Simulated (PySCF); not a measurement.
Gas-phase reaction: 2 GeCl2 + H2 + 2 Cl → 2 GeHCl3

Energies from PySCF (xtb for GFN2), thermal terms from the rigid-rotor harmonic-oscillator model, ideal gas at 1 bar. † marks an energy on the PBE0/def2-TZVP geometry and frequencies; other levels use their own. 6-31G* has spherical d functions here. Open shells (unrestricted): Cl (multiplicity 2); the rest are closed-shell singlets. GFN2 has no spin-polarisation term. Spin-orbit splitting is ignored; it lowers the true energy and changes the entropy of Cl. B3LYP is the form with VWN-RPA correlation. Ge: all electrons, no relativistic terms.

```tsv
level	ΔH°(298 K), kJ
B3LYP/6-31G*	-534
BLYP/def2-TZVP†	-511
GFN2-xTB	(withheld)
HF/6-31G*	(withheld)
PBE/def2-SVP	-627
```

Q: Complete the blanks.

A: 
- GFN2-xTB, ΔH°(298 K), kJ: -473
- HF/6-31G*, ΔH°(298 K), kJ: -480
